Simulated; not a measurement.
# Energy from pressure between two volumes: KBr (I4mm, 2 atoms in the cell)

```xyz
2
Lattice="0.0000 3.2835 3.2835 3.2835 0.0000 3.2835 3.2835 3.2835 0.0000" Properties=species:S:1:pos:R:3 pbc="T T T"
K      0.0000     0.0000     0.0500
Br     3.2835     3.2835     3.2835
```

Level of theory: PBE (plane waves, PAW).

Settings: basis.ecutwfc = 1010 eV; kpoints.mp_grid.grid = 7 7 7; hamiltonian.xc = pbe; hamiltonian.pseudopotentials = {kind: paw} (the program's default PAW files); scf.occupations.method = fermi_dirac; scf.occupations.width = 0.01 eV. This cutoff ends a ladder whose last two steps agree within 1 meV/atom.

The second cell is the first with its lattice scaled by 0.98, at the same fractional positions.

The starting cell has typed, rounded lattice constants, without a prior relaxation at this level. Its lattice was rescaled by up to half a per cent. One atom was moved a little off its site on purpose. The program's pressure includes its estimate of the finite-basis (Pulay) stress.

| cell | volume (Å³/atom) | pressure (GPa) | F less the first cell's (meV/atom) |
|---|---|---|---|
| first | 35.4006 | 0.99 | 0.00 |
| second | 33.3188 | 2.25 | ? |

Q: Estimate the energy of the second cell from the pressures, and the bulk modulus between the two volumes.

A: With P = −dF/dV, the trapezoid gives ΔF ≈ −(P₁ + P₂)/2 · ΔV = −(1.620 GPa) · (-2.0818 Å³) = 21.05 meV/atom (1 eV/Å³ = 160.22 GPa). The modulus at fixed fractional positions is B = −ΔP/Δln V = 21 GPa, a mean over the interval; zero pressure lies outside it, so this is not the modulus at equilibrium. P(V) is curved, so the trapezoid lies high by about |ΔV|³·B·(1 + B′)/(12·V̄²) = 0.41 meV/atom for an assumed B′ = 4, which leaves 20.64 meV/atom. The runs gave 20.61 meV/atom, a miss of 0.03 meV/atom. Cases were kept where this miss is small, so the page shows the method and is no test of it.

Left out of this page: 15 runs of the series outside the window shown, repeating another row's setting, or not comparable.

Keys are those of the program.
